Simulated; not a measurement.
A user runs the unnamed code on Co (P6_3/mmc, 4 atoms in the cell) and asks whether the run is sound. The aim is a self-consistent single point with DFT, PBE, plane waves, PAW files.

Cell that was meant: a = 2.5089 Å, b = 2.5089 Å, c = 8.2136 Å, α = 90.00°, β = 90.00°, γ = 120.00°.

Part of the input:

Input for the unnamed code:
```yaml
    - [-1.254427, 2.172731, 0.000000]
    - [0.000000, 0.000000, 8.213598]
  atoms:
    - { symbol: Co, position: [0.000000, 0.000000, 0.000000] }
    - { symbol: Co, position: [0.000000, 0.000000, 0.500000] }
    - { symbol: Co, position: [0.333333, 0.666667, 0.250000] }
    - { symbol: Co, position: [0.666667, 0.333333, 0.750000] }
kpoints:
  mp_grid: { grid: [10, 10, 3] }
hamiltonian:
```

The program printed (abridged):

```
   [... lines left out ...]
Symmetry: 24 space group operations
Space group: P63/mmc (ITA 194), of the structure as read, at distance tolerance 3.6e-5 Å
k-points: 28 of 300
Initial density: superposition of atomic densities (chi_scale 0.1, normalization cell)
Initial wavefunctions: pseudopotential atomic-orbital guess
Eigensolver: davidson
Functional: x = pbe(κ = 0.804, μ = 0.2195149727645171), c = pbe(β = 0.06672455060314922)
iter 1 solved again at ethr=4.22e-4 eV; its pass at ethr=3.10e-3 eV (dr2=2.87e-1 eV) is discarded
SCF iter   1: F=—  HF=-20499.417961 eV  |F-HF|=—  |Δ(HF+E_count)|=         —  Δρ=2.97e-1 (↑2.80e-1 ↓2.97e-1)  dr2=2.71e-1  dr2_m=3.41e1  M=8.415 μB ∫|m|=8.415 μB  ethr=4.22e-4  ⟨swp⟩=1.6  Hψ=5357  notcnv=0
Mixer restart at iter 1: flushing history
all-band conjugate gradients solve this SCF's bands
SCF iter   2: F=—  HF=-20504.395165 eV  |F-HF|=—  |Δ(HF+E_count)|=         —  Δρ=2.38e-2 (↑2.38e-2 ↓2.11e-2)  dr2=1.94e-1  dr2_m=1.47e-1  M=6.914 μB ∫|m|=7.220 μB  β_m=0.30  ethr=3.98e-4  ⟨swp⟩=3.9  Hψ=5301  notcnv=0  defer=35
   [... lines left out ...]
SCF iter  11: F=—  HF=-20504.617101 eV  |F-HF|=—  |Δ(HF+E_count)|=   1.08e-6  Δρ=5.15e-5 (↑1.61e-5 ↓5.15e-5)  dr2=1.72e-6  dr2_m=1.89e-7  M=6.719 μB ∫|m|=7.379 μB  β_m=0.83  ethr=3.30e-8  ⟨swp⟩=1.1  Hψ=2293  notcnv=0  defer=174
SCF iter  12: F=-20504.617100 eV  HF=-20504.617100 eV  |F-HF|=2.79e-8  |Δ(HF+E_count)|=   5.78e-8  Δρ=7.54e-6 (↑3.66e-6 ↓7.54e-6)  dr2=4.00e-8  dr2_m=2.25e-9  M=6.719 μB ∫|m|=7.379 μB  ethr=1.47e-10  ⟨swp⟩=7.1  Hψ=10651  notcnv=0
SCF 1 converged in 12 iterations: F = -20504.617100 eV  dr2 = 4.00e-8
Magnetization: 6.7194 μB (37.3597 up, 30.6403 down)
Absolute magnetization: 7.3856 μB (∫|ρ↑−ρ↓|, with the PAW one-centre terms)
Spin contamination: 0.1177 ħ² per cell (⟨S²⟩ above its minimum at these occupations)
Per-site moments (μB) at R_I (Å): [(1.7484096203856858, 1.0349022039372433), (1.7484096203856856, 1.0349022039372433), (1.7618580090816243, 1.0349022039372433), (1.7618580090816247, 1.0349022039372433)]
Free energy (F): -20504.617100 eV
Internal energy: -20504.602737 eV  (E = F + TS)
E sigma→0 (E₀):  -20504.609919 eV
Entropy (-TS):   -0.014363 eV (-3.591 meV/atom)
Fermi energy:    18.083201 eV
--- Forces (eV/Å), atoms counted from 1 ---
  atom   1  Co     0.00000000     0.00000000    -0.00000000
   [... zero for the other atoms too ...]
--- Stress (GPa, compression-positive) ---
       -4.318142      -0.000000      -0.000000
        0.000000      -4.318142      -0.000000
       -0.000000      -0.000000      -6.835541
  P = ⅓ Tr σ = -5.1573 GPa (-51.573 kbar)
  The stress holds the Pulay correction. Without it, at fixed plane waves, as pw.x and ABINIT print it: P = -5.3326 GPa
```

Task: Is this run sound? If not, what is wrong?

Result: The results can be used. The input holds a spin-polarised run without starting moments, which can do harm: if both spin channels start alike, symmetry can keep them alike, and the run can end in a non-magnetic state; some programs refuse such an input or seed a moment themselves. Here it did none. The run converged in 12 iterations, and against the sound input the free energy stays essentially unchanged (within 1 meV/atom), the pressure stays at -5.16 GPa and the size of the net moment stays at 1.68 μB/atom.

The sound input it was made from differs as follows (other fixes are possible):
```diff
-    - { symbol: Co, position: [0.000000, 0.000000, 0.000000] }
-    - { symbol: Co, position: [0.000000, 0.000000, 0.500000] }
-    - { symbol: Co, position: [0.333333, 0.666667, 0.250000] }
-    - { symbol: Co, position: [0.666667, 0.333333, 0.750000] }
+    - { symbol: Co, position: [0.000000, 0.000000, 0.000000], spin: 3.0 }
+    - { symbol: Co, position: [0.000000, 0.000000, 0.500000], spin: 3.0 }
+    - { symbol: Co, position: [0.333333, 0.666667, 0.250000], spin: 3.0 }
+    - { symbol: Co, position: [0.666667, 0.333333, 0.750000], spin: 3.0 }
```

With that input, the run converged in 13 iterations: free energy E − TS (on the zero of these files) -20504.6171 eV; Fermi level (on the code's own zero) 18.08 eV; pressure -5.16 GPa; size of the cell's spin moment 6.72 μB (DFT, PBE, plane waves, PAW files).

On the sound input: the starting cell comes from a database of computed structures (which also holds hypothetical and non-ambient phases and stackings), without a prior relaxation at this level. Its lattice was rescaled by a random factor within 2.5 % of one. The magnetic order is the one reached from the typed start; others were not searched systematically. With a pressure of about -5 GPa the cell is away from its equilibrium volume at this level. The unnamed code's pressure includes its estimate of the finite-basis (Pulay) stress.
